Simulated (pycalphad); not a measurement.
CALPHAD calculation (pycalphad, COST 507 light-alloy database (1999)), 1 atm. The data set is of 1999 and partly superseded. Phase fractions are per mole of atoms. Kinetics are ignored, which matters at the lower temperatures.

Task: Give the equilibrium state of Fe-0.79Ti (at.%) at 1450 K.

Result: FCC_A1, fraction 0.838, with 0.70 Ti at.%; BCC_A2, fraction 0.162, with 1.2 Ti at.%.

Task: Give the equilibrium state of Fe-0.79Ti (at.%) at 550 K.

Result: 
```
T = 550.00 K, P = 101325 Pa, N = 1 mol of atoms
G = -17868 J/mol, H = 6417 J/mol, S = 44.15 J/(mol K)  (SER reference)
chemical potentials (J/mol): Fe -17263, Ti -93777
phase             fraction      x(Fe)      x(Ti)
BCC_A2              0.9794     0.9989     0.0011
LAVES_C14           0.0206     0.6676     0.3324
```

Database names, with the compositions (at.%) that they take in these runs: LAVES_C14: Fe 67 Ti 32. FCC_A1 is fcc; BCC_A2 is bcc.
